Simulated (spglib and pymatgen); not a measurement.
An unreduced description of a crystal follows.

```
Rb2NaSbF6
1.0
    5.35132     7.30573     0.37291
    6.12331     1.05694     1.56930
   -2.22620     1.92132    -5.69449
F Na Rb Sb
6 1 2 1
Direct
  0.25615   0.56649   0.83361
  0.76875   0.54129   0.83361
  0.25615   0.05389   0.83361
  0.76875   0.54129   0.32101
  0.76875   0.05389   0.83361
  0.25615   0.56649   0.34621
  0.51245   0.05389   0.83361
  0.76245   0.05389   0.33361
  0.26245   0.05389   0.33361
  0.01245   0.05389   0.83361
```

Problem. Find the space group, the conventional cell and the occupied Wyckoff positions.

Solution. Cubic, point group m-3m, Pearson symbol cF40; the primitive cell holds 10 atoms. Sites, in one of the equivalent choices of origin:

Space group Fm-3m (No. 225); a = 9.0636 Å, b = 9.0636 Å, c = 9.0636 Å, α = 90.00°, β = 90.00°, γ = 90.00°

```csv
atom,site,symmetry,x,y,z
Rb,8c,-43m,0.2500,0.2500,0.2500
Na,4b,m-3m,0.5000,0.5000,0.5000
Sb,4a,m-3m,0.0000,0.0000,0.0000
F,24e,4m.m,0.0000,0.0000,0.2437
```

Coordinates from mp-989541 of the Materials Project (computed, not measured). Analysis: spglib and pymatgen, 0.01 Å.
